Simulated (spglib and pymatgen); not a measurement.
# NaZrCuSe$_{3}$: one structure

An unreduced description of a crystal follows.

```xyz
24
Lattice="-5.3632 11.1984 5.4535 3.4028 0.8597 1.5811 5.9784 6.2088 -6.8702" Properties=species:S:1:pos:R:3 pbc="T T T"
Cu     6.4358     6.5930    -5.4867
Cu     2.5406     1.9688     0.7246
Cu     0.6781     9.2693     0.7635
Cu     2.9351    10.4910    -0.0721
Na     2.2955     7.3443    -1.6706
Na     1.3177    12.4160     2.3621
Na    -0.4626     3.7574     1.5295
Na     4.0758    16.0029    -0.8381
Se     4.9486     6.0018    -1.9645
Se    -0.4314     9.8627     2.8287
Se     2.9129     8.2965     1.1687
Se     7.4651     8.1375    -3.8557
Se    -1.3354    13.7585     2.6559
Se     3.2230    13.5865    -2.3747
Se     2.2586     4.2809     0.0744
Se    -3.8519    11.6228     4.5471
Se     0.3902     6.1738     3.0662
Se     0.7002    11.4638    -0.4772
Se     1.3546    15.4794     0.6170
Se     4.0446     9.8976    -2.1372
Zr    -1.6301     7.6305     1.9362
Zr     5.2433    12.1298    -1.2448
Zr     4.1522     4.9028    -4.3390
Zr     4.8241     3.6591    -0.4230
```

Find the space group, the conventional cell and the occupied Wyckoff positions.

Orthorhombic, point group mmm, Pearson symbol oP24; the primitive cell holds 24 atoms. Sites, in one of the equivalent choices of origin:

Space group Pnma (No. 62); a = 13.5613 Å, b = 3.8494 Å, c = 10.3282 Å, α = β = γ = 90.00°

| atom | site | symmetry | x | y | z |
|---|---|---|---|---|---|
| Na | 4c | .m. | 0.2285 | 0.2500 | 0.0444 |
| Zr | 4c | .m. | 0.0104 | 0.2500 | 0.3218 |
| Cu | 4c | .m. | 0.0081 | 0.7500 | 0.0910 |
| Se | 4c | .m. | 0.1037 | 0.2500 | 0.5644 |
| Se | 4c | .m. | 0.3957 | 0.2500 | 0.3821 |
| Se | 4c | .m. | 0.1378 | 0.7500 | 0.2516 |

The structure is the DFT-relaxed one (GGA, GGA+U or r2SCAN) of Materials Project entry mp-505172. (spglib and pymatgen; tolerance 0.01 Å.)
